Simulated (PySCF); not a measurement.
A structure optimised at PBE-D3(BJ)/def2-SVP, used in a PySCF frequency run:

```xyz
10

C      1.5412     1.8090     0.0000
Si    -0.0651     0.8630     0.0000
F     -0.9382     1.3153    -1.3096
F     -0.9382     1.3153     1.3096
As     0.0220    -1.5067     0.0000
H      2.1412     1.5629    -0.8986
H      1.3387     2.8998     0.0000
H      2.1412     1.5629     0.8986
H      1.1011    -1.4576     1.1011
H      1.1011    -1.4576    -1.1011
```
Charge 0, spin multiplicity 1.

Question: Write its SMILES, formula and point group.

Answer: C[Si](F)(F)[AsH2], CH₅AsF₂Si, Cs

Question: What are its rotational constants (standard atomic weights)?

Answer: 3.5144, 1.3221, 1.3040 GHz
